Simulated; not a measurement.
Gas-phase reaction in SMILES: CC(C)O [propan-2-ol] → C[C](C)O + H atom (the C-H bond at the site shown breaks; other sites are not compared here)
Each molecule is optimised on its own at B3LYP-D3(BJ)/def2-TZVP, one conformer each, not searched for the lowest.

Quantity: bond dissociation energy (electronic energy difference), in kJ/mol. Correlated levels leave the core frozen unless marked. Open shells are spin-unrestricted. Spin-orbit coupling is left out. Non-relativistic. CBS(X,Y): correlation extrapolated as X^-3; Hartree-Fock from the larger set. [CCSD(T)-MP2]/basis is that difference in the basis named.

```
level              program  bond dissociation energy (kJ/mol)
-----------------  -------  ---------------------------------
HF/cc-pVDZ         unnamed                              320.1
RI-HF/aug-cc-pVTZ  unnamed                              321.1
```

Q: Predict the RI-MP2/CBS(cc-pVTZ,cc-pVQZ)+[CCSD(T)-MP2]/cc-pVDZ result.

A: 428.9 kJ/mol, so RI-HF/aug-cc-pVTZ differs from it by -107.8 kJ/mol.
